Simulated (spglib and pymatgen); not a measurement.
GaAu: orthorhombic, a = 6.2573 Å, b = 3.6420 Å, c = 6.2588 Å, α = 90.00°, β = 90.00°, γ = 90.00°.

### Question
Give the spacings of the planes (3 3 -1) and (320) and the angle between them.

### Answer
d(3 3 -1) = 1.035 Å, d(320) = 1.372 Å, angle between normals 14.4°; both lie in the zone [2 -3 -3].

### Question
Compute d for (2 -2 1) and (3 -1 0) and their interplanar angle.

### Answer
d(2 -2 1) = 1.526 Å, d(3 -1 0) = 1.810 Å, angle between normals 32.9°; both lie in the zone [134].

### Question
Compute d for (230) and (213) and their interplanar angle.

### Answer
d(230) = 1.132 Å, d(213) = 1.567 Å, angle between normals 54.4°; both lie in the zone [9 -6 -4].

The structure is the DFT-relaxed one (GGA, GGA+U or r2SCAN) of Materials Project entry mp-30379. By spglib and pymatgen, symprec 0.01 Å.
